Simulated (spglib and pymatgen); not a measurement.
Space group P2₁2₁2₁ (No. 19); a = 4.2124 Å, b = 6.8057 Å, c = 13.7089 Å, α = 90.00°, β = 90.00°, γ = 90.00°

```json
[
 {"atom": "Ho", "site": "4a", "symmetry": "1", "x": "0.2257", "y": "0.2069", "z": "0.6278"},
 {"atom": "Ag", "site": "4a", "symmetry": "1", "x": "0.4943", "y": "0.2923", "z": "0.1256"},
 {"atom": "Se", "site": "4a", "symmetry": "1", "x": "0.2312", "y": "0.4890", "z": "0.4736"},
 {"atom": "Se", "site": "4a", "symmetry": "1", "x": "0.2266", "y": "0.0878", "z": "0.2741"}
]
```

List the spots of the zero-order Laue zone for the beam along [001].

one of each Friedel pair, out to 0.63 1/Å (kinematic intensities, thin crystal, no double diffraction; above 0.5 % of the strongest):

| hkl | g (1/Å) | d (Å) | I (%) |
|---|---|---|---|
| 110 | 0.279 | 3.582 | 3.4 |
| 1 -1 0 | 0.279 | 3.582 | 3.4 |
| 020 | 0.294 | 3.403 | 42 |
| 120 | 0.378 | 2.647 | 24 |
| 1 -2 0 | 0.378 | 2.647 | 24 |
| 200 | 0.475 | 2.106 | 100 |
| 210 | 0.497 | 2.012 | 5.8 |
| 2 -1 0 | 0.497 | 2.012 | 5.8 |
| 130 | 0.501 | 1.997 | 92 |
| 1 -3 0 | 0.501 | 1.997 | 92 |
| 220 | 0.558 | 1.791 | 22 |
| 2 -2 0 | 0.558 | 1.791 | 22 |
| 040 | 0.588 | 1.701 | 45 |
| 140 | 0.634 | 1.578 | 21 |
| 1 -4 0 | 0.634 | 1.578 | 21 |

Structure: Materials Project mp-12955, relaxed with DFT. Worked out with spglib and pymatgen to 0.01 Å.
